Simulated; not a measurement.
Bond length: PBE against B3LYP (VWN5) for 8 species with N–H bonds (Å; each level at its own relaxed geometries; where no basis is named, def2-TZVP; DFT functionals carry a dispersion term only where D3 is named).

```
species                                          quantity    PBE
------------------------------------------  -------------  -----
CH4GaN (SMILES [H]/N=[CH]/[GaH2]), singlet  mean N–H bond  1.037
[Al(Me)2(NH3)]+, singlet                    mean N–H bond  1.029
[Ga(Me)2(NH3)]+, singlet                    mean N–H bond  1.027
C2H8GaN (SMILES C[NH][GaH][CH3]), singlet   mean N–H bond  1.017
[H6NSi2]+, singlet                          mean N–H bond  1.027
C2H7NSi (SMILES [H]/N=C\[SiH2]C), singlet   mean N–H bond  1.035
CH9NSi2 (SMILES [SiH3]CN[SiH3]), singlet    mean N–H bond  1.017
Al(Me)3(NH3), singlet                       mean N–H bond  1.024
```

In which direction, and by how much, should these PBE values differ from B3LYP (VWN5)?

Over these rows PBE lies above B3LYP (VWN5) in 8 and below it in 0. Mean signed difference +0.008 Å (median +0.008), mean absolute 0.008 Å. Range: +0.007 ([Al(Me)2(NH3)]+, singlet) to +0.010 (CH4GaN (SMILES [H]/N=[CH]/[GaH2]), singlet); nearest: [Al(Me)2(NH3)]+, singlet; [Ga(Me)2(NH3)]+, singlet; Al(Me)3(NH3), singlet.

| species | quantity | PBE | B3LYP (VWN5) | PBE − B3LYP (VWN5) |
|---|---|---|---|---|
| [Al(Me)2(NH3)]+, singlet | mean N–H bond | 1.029 | 1.022 | +0.007 |
| [Ga(Me)2(NH3)]+, singlet | mean N–H bond | 1.027 | 1.020 | +0.007 |
| Al(Me)3(NH3), singlet | mean N–H bond | 1.024 | 1.016 | +0.007 |
| C2H8GaN (SMILES C[NH][GaH][CH3]), singlet | mean N–H bond | 1.017 | 1.010 | +0.008 |
| [H6NSi2]+, singlet | mean N–H bond | 1.027 | 1.019 | +0.008 |
| CH9NSi2 (SMILES [SiH3]CN[SiH3]), singlet | mean N–H bond | 1.017 | 1.009 | +0.008 |
| CH4GaN (SMILES [H]/N=[CH]/[GaH2]), singlet | mean N–H bond | 1.037 | 1.026 | +0.010 |
| C2H7NSi (SMILES [H]/N=C\[SiH2]C), singlet | mean N–H bond | 1.035 | 1.025 | +0.010 |

B3LYP (VWN5) is itself an approximate functional, so these are differences between two approximations. How the rows were picked: each rests on the lowest structure that B3LYP (VWN5) found for a species, here main-group singlets alone whose bonds of this kind lie within 0.06 Å of each other, and only if it has the bonds drawn (isomer and cluster sets apart). 9 such values of this class stand on points that pass the checks (modes over 15 cm⁻¹, clear bonding, no singlet with degenerate open orbitals and, where defined, T1 under 0.022 for singlets or 0.03 for open shells and <S²> within 0.1 of the pure value); species with a large T1 in CCSD(T) are not taken. For 8 of them PBE reaches like points (same bonds, angles within 12°, torsions within 30°, angle sums at three-coordinate atoms within 8°) that pass too; the other 1 are left out, so the spread may be understated. All of them are shown. Differences are taken before rounding.

CH4GaN (SMILES [H]/N=[CH]/[GaH2]), singlet: The multiplicity was held at 1; other spin states were not compared, and one may lie lower.
